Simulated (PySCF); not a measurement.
Gas-phase reaction: 3 HCl + 6 CH2 → CH3CCl3 + 4 CH3

Method: PySCF energies plus ideal-gas RRHO corrections (1 bar). † marks an energy on the PBE0/def2-TZVP geometry and frequencies; other levels use their own. CCSD(T) freezes the core. 6-31G* has spherical d functions here. Open shells (unrestricted): CH2 (multiplicity 3), CH3 (multiplicity 2); the rest are closed-shell singlets. B3LYP is the form with VWN-RPA correlation. CCSD(T) isn't extrapolated to the basis-set limit; its ΔH°(298 K) is -1525.8 kJ in def2-SVP and -1572.2 kJ in def2-TZVPP. The harmonic model lacks anharmonicity and excited electronic states, which grow with temperature; levels with a mode under 35 cm⁻¹ are left out. Internal rotation in CH3CCl3 is treated as a harmonic vibration of one conformer, which makes the entropy rough.

ΔH° and ΔS° at 298 K: B3LYP/def2-TZVP† -1594 kJ, -634 J/K; BLYP/def2-TZVP† -1594 kJ, -634 J/K; CCSD(T)/def2-SVP† -1526 kJ, -634 J/K; HF/6-31G* -1057 kJ, -628 J/K.

Q: With the heat capacities included, give log10 K (1 bar) at 600, 1200, 1800, 2000, 2500 K from B3LYP/def2-TZVP†, BLYP/def2-TZVP†, CCSD(T)/def2-SVP†, HF/6-31G*.

A: 
```csv
T (K),B3LYP/def2-TZVP†,BLYP/def2-TZVP†,CCSD(T)/def2-SVP†,HF/6-31G*
600,105.3,105.3,99.4,59.0
1200,35.8,35.8,32.8,12.8
1800,12.9,12.9,10.9,-2.3
2000,8.4,8.3,6.6,-5.3
2500,0.3,0.3,-1.1,-10.6
```
